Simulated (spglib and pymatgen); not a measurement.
This cell was written in a non-standard basis with a shifted origin.

```xyz
36
Lattice="0.0000 0.0000 8.8660 0.0000 10.1961 -8.8660 -4.9730 5.0980 8.8660" Properties=species:S:1:pos:R:3 pbc="T T T"
Be    -3.2803    11.8124     3.6444
Be    -2.9600     4.8056     8.0774
Be    -2.9600     6.7143     4.2119
Be    -3.2803     9.9037     8.6448
O     -1.9107     5.9741     8.4799
O     -4.2699     5.4480     7.3947
O     -0.6724     3.8064     5.1579
O     -2.3175     3.8166     7.0082
O     -0.9997     1.8304     6.5560
O     -0.2676     9.6896    -6.7429
O     -3.4155     7.5616     2.9139
O     -1.9704    10.5460     0.4616
O     -3.9228     8.9147     9.7141
O     -4.3296    11.0721     8.2423
O     -0.2676     1.8304     1.3003
O     -1.9704    11.1700     2.9618
O     -3.9228    12.8014     2.5752
O     -0.5949     7.7136     0.7249
O     -2.8247     9.0564     7.3469
O     -4.2699     6.0720    13.7605
O     -2.3175     7.7034     5.2811
O     -0.5949     3.8064     2.6984
O     -0.6724     7.7136    -1.7345
O     -4.3296    10.6439     4.0470
O     -0.9997     9.6896    -3.1327
O     -1.9107     5.5459     3.8093
O     -3.4155     3.9583     9.3754
O     -2.8247    12.6597     4.9424
P     -1.8272     2.9948     5.8964
P     -4.4131    13.6232     1.4634
P     -4.4131     8.0928    10.8259
P     -0.0210     0.6619     6.1446
P     -0.6337     4.8087     3.9282
P     -1.8272     8.5252    -2.4731
P     -0.6337     6.7113    -0.5048
P     -1.2463    10.8580     1.7117
```

Q: Reduce this cell to its standard setting and name the space group.

A: Orthorhombic, point group 222, Pearson symbol oS72; the primitive cell holds 36 atoms. Sites, in one of the equivalent choices of origin:

Space group C222₁ (No. 20); a = 9.9459 Å, b = 10.1961 Å, c = 8.8660 Å, α = 90.00°, β = 90.00°, γ = 90.00°

```csv
atom,site,symmetry,x,y,z
Be,8c,1,0.2339,0.4064,0.2820
P,4a,2..,0.0616,0.0000,0.0000
P,8c,1,0.3800,0.2712,0.0280
P,4b,.2.,0.0000,0.5933,0.2500
O,8c,1,0.0368,0.1146,0.4536
O,8c,1,0.1693,0.3094,0.4026
O,8c,1,0.3716,0.0210,0.2634
O,8c,1,0.2797,0.3233,0.1356
O,8c,1,0.1344,0.0306,0.8590
O,8c,1,0.4961,0.1916,0.1113
```

The structure is the DFT-relaxed one (GGA, GGA+U or r2SCAN) of Materials Project entry mp-560521. Worked out with spglib and pymatgen to 0.01 Å.
